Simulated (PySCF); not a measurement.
Gas-phase reaction: 2 InCl2 + InBr3 = 3 InBr + 2 Cl2

Method: PySCF energies plus ideal-gas RRHO corrections (1 bar). † marks an energy on the PBE0/def2-TZVP geometry and frequencies; other levels use their own. MP2 freezes the core. Open shells (unrestricted): InCl2 (multiplicity 2); the rest are closed-shell singlets. In: scalar-relativistic def2 core potential, no spin-orbit coupling. Br: all electrons, no relativistic terms. InCl2: computed as isolated molecules; such fragments, hydroxides, amides, oligomers or adducts are transient or little studied in the gas. MP2 isn't extrapolated to the basis-set limit.

M06-2X/def2-TZVP† gives ΔH°(298 K) = 475 kJ.

Problem. What do PBE/def2-TZVP†, MP2/def2-TZVPP†, PBE/def2-SVP give?

Solution. PBE/def2-TZVP†: 375 kJ; MP2/def2-TZVPP†: 439 kJ; PBE/def2-SVP: 414 kJ. For scale, ΔH°(298 K) is 475 kJ at this level, 433 kJ at ωB97M-V/def2-TZVP†, and runs from 228 to 542 kJ over the 18 levels computed.
